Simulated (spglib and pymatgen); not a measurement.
Tm$_{2}$Ge$_{5}$Ru$_{3}$ in Ibam

```cif
data_Ge20Ru12Tm8
_chemical_formula_sum 'Tm8 Ge20 Ru12'
_space_group_name_H-M_alt 'Ibam'
_space_group_IT_number 72
_space_group_name_Hall '-I 2 2c'
_cell_length_a 9.83226
_cell_length_b 12.48747
_cell_length_c 5.74230
_cell_angle_alpha 90.000
_cell_angle_beta 90.000
_cell_angle_gamma 90.000
loop_
_space_group_symop_operation_xyz
  'x, y, z'
  '-x, -y, -z'
  '-x, -y, z'
  'x, y, -z'
  'x, -y, -z+1/2'
  '-x, y, z+1/2'
  '-x, y, -z+1/2'
  'x, -y, z+1/2'
  'x+1/2, y+1/2, z+1/2'
  '-x+1/2, -y+1/2, -z+1/2'
  '-x+1/2, -y+1/2, z+1/2'
  'x+1/2, y+1/2, -z+1/2'
  'x+1/2, -y+1/2, -z'
  '-x+1/2, y+1/2, z'
  '-x+1/2, y+1/2, -z'
  'x+1/2, -y+1/2, z'
loop_
_atom_site_label
_atom_site_type_symbol
_atom_site_symmetry_multiplicity
_atom_site_Wyckoff_symbol
_atom_site_fract_x
_atom_site_fract_y
_atom_site_fract_z
_atom_site_occupancy
Tm1 Tm 8 j 0.26860 0.13916 0.00000 1
Ge1 Ge 4 b 0.00000 0.50000 0.25000 1
Ge2 Ge 8 g 0.00000 0.20690 0.25000 1
Ge3 Ge 8 j 0.32380 0.41230 0.00000 1
Ru1 Ru 4 a 0.00000 0.00000 0.25000 1
Ru2 Ru 8 j 0.09170 0.35204 0.00000 1
```

Task: Decompose the zone-centre vibrations into irreducible representations and say which are IR or Raman active.

Result: Point group mmm, 20 atoms in the primitive cell, 60 modes. Γ = 7Ag + 10B1g + 6B2g + 7B3g + 4Au + 7B1u + 9B2u + 10B3u. Acoustic: B1u + B2u + B3u. IR active: 6B1u + 8B2u + 9B3u. Raman active: 7Ag + 10B1g + 6B2g + 7B3g. Silent: 4Au. (Labels as in phonopy's character tables, standard setting.)

Task: State what symmetry allows for the dielectric, piezoelectric and elastic tensors.

Result: 
| Item | Result |
|---|---|
| Point group | mmm |
| Centre of inversion | yes |
| Chiral (Sohncke) group | no |
| Spontaneous polarisation | forbidden |
| Dielectric tensor | 3 independent; non-zero ε11, ε22, ε33 |
| Piezoelectric tensor | all zero |
| Elastic tensor | 9 independent; non-zero C11, C12, C13, C22, C23, C33, C44, C55, C66 |

(Cartesian frame: a along x, b in the xy plane; Voigt indices.)

Coordinates from mp-1106240 of the Materials Project (computed, not measured). By spglib and pymatgen, symprec 0.01 Å.
